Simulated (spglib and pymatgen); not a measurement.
## Tm₆Mn₂₃: one structure

Space group Fm-3m (No. 225); a = 11.903 Å, b = 11.903 Å, c = 11.903 Å, α = 90.00°, β = 90.00°, γ = 90.00°

```csv
atom,site,symmetry,x,y,z
Tm,24e,4m.m,0.0000,0.0000,0.2956
Mn,4a,m-3m,0.0000,0.0000,0.0000
Mn,24d,m.mm,0.0000,0.2500,0.2500
Mn,32f,.3m,0.1213,0.1213,0.1213
Mn,32f,.3m,0.3232,0.3232,0.3232
```

### Question
List the spots of the zero-order Laue zone for the beam along [111].

### Answer
one of each Friedel pair, out to 0.48 1/Å (kinematic intensities, thin crystal, no double diffraction; above 0.5 % of the strongest):

| hkl | g (1/Å) | d (Å) | I (%) |
|---|---|---|---|
| 4 -2 -2 | 0.412 | 2.430 | 11 |
| 2 2 -4 | 0.412 | 2.430 | 11 |
| 2 -4 2 | 0.412 | 2.430 | 11 |
| 4 0 -4 | 0.475 | 2.104 | 100 |
| 4 -4 0 | 0.475 | 2.104 | 100 |
| 0 4 -4 | 0.475 | 2.104 | 100 |

Structure: Materials Project mp-1192498, relaxed with DFT. Worked out with spglib and pymatgen to 0.01 Å.
